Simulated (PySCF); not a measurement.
Gas-phase reaction: 6 CO + 3 H2O → 4 CO2 + CH3OCH3

Method: PySCF energies plus ideal-gas RRHO corrections (1 bar). The comparison is the NASA 1993 polynomial table, which mixes measured and estimated data. † marks an energy on the PBE0/def2-TZVP geometry and frequencies; other levels use their own. MP2 freezes the core. 6-31G* has spherical d functions here. All species are closed-shell singlets. B3LYP is the form with VWN-RPA correlation. MP2 isn't extrapolated to the basis-set limit; its ΔH°(298 K) is -500.8 kJ in def2-SVP and -431.4 kJ in def2-TZVPP. The harmonic model lacks anharmonicity and excited electronic states, which grow with temperature; levels with a mode under 35 cm⁻¹ are left out. Internal rotation in CH3OCH3 is treated as a harmonic vibration of one conformer, which makes the entropy rough.

```
level              ΔH°(298 K), kJ  minus table  ΔG°(1600 K), kJ
-----------------  --------------  -----------  ---------------
table                      -369.5            -            649.0
B3LYP/6-31G*               -652.9       -283.4            369.4
M06-2X/def2-TZVP†          -437.0        -67.5            587.1
MP2/def2-SVP†              -500.8       -131.3            523.3
PBE/def2-SVP               -787.5       -418.0            228.7
PBE0/def2-TZVP             -606.2       -236.7            417.9
```
